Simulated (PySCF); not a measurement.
Al(Me)3(NH3) (C3H12AlN), SMILES [CH3][Al]([CH3])([CH3])<-[NH3] (connectivity only; charge and spin as stated), neutral, multiplicity 1.

The structure is a stationary point at B3LYP-D3(BJ)/def2-SVP. The isomer is the one that the SMILES or the coordinates give; other isomers of the formula were not compared. The values are those of a single conformer.

The numbers are results of TDA-ωB97X/def2-SVPD run with PySCF, not measurements.

Vertical excitations; the highest root listed may be one member of a degenerate set. The molecule is in vacuum. State labels are in the subgroup Cs.

### Question
Estimate the UV-visible absorptions. (The exact figures need the calculation; the answer reports its results.)

### Answer

| state | symmetry | energy (eV) | λ (nm) | f | main pairs |
|---|---|---|---|---|---|
| S1 | A' | 6.59 | 188 | 0.049 | HOMO→LUMO (degenerate set) |
| S2 | A" | 6.59 | 188 | 0.049 | HOMO−1→LUMO (degenerate set) |
| S3 | A" | 7.49 | 165 | 0.070 | HOMO−1→LUMO+1 (degenerate set) |
| S4 | A' | 7.49 | 165 | 0.070 | HOMO→LUMO+1 (degenerate set) |
| S5 | A' | 7.71 | 161 | 0.039 | HOMO−2→LUMO 36 %, HOMO→LUMO+2 24 %, HOMO−1→LUMO+3 24 % |
| S6 | A" | 8.06 | 154 | 0.000 | HOMO−1→LUMO+2 41 %, HOMO→LUMO+3 41 % |
| S7 | A' | 8.23 | 151 | 0.007 | HOMO−1→LUMO+3, HOMO→LUMO+2, HOMO→LUMO+6 (degenerate set) |
| S8 | A" | 8.23 | 151 | 0.007 | HOMO−1→LUMO+2, HOMO→LUMO+3, HOMO−1→LUMO+6 (degenerate set) |
| S9 | A' | 8.56 | 145 | 0.073 | HOMO−2→LUMO 46 %, HOMO−2→LUMO+1 11 %, HOMO−1→LUMO+4 8 %, HOMO→LUMO+5 8 % |
| S10 | A" | 8.76 | 141 | 0.000 | HOMO→LUMO+4 31 %, HOMO−1→LUMO+5 31 %, HOMO→LUMO+11 7 %, HOMO−1→LUMO+12 7 % |
| T1 | A" | 6.46 | 192 | 0 | HOMO−1→LUMO (degenerate set) |
| T2 | A' | 6.46 | 192 | 0 | HOMO→LUMO (degenerate set) |
| T3 | A" | 7.26 | 171 | 0 | HOMO−1→LUMO+1, HOMO−1→LUMO+9 (degenerate set) |
| T4 | A' | 7.26 | 171 | 0 | HOMO→LUMO+1, HOMO→LUMO+9 (degenerate set) |
Triplets are in the Tamm–Dancoff approximation.
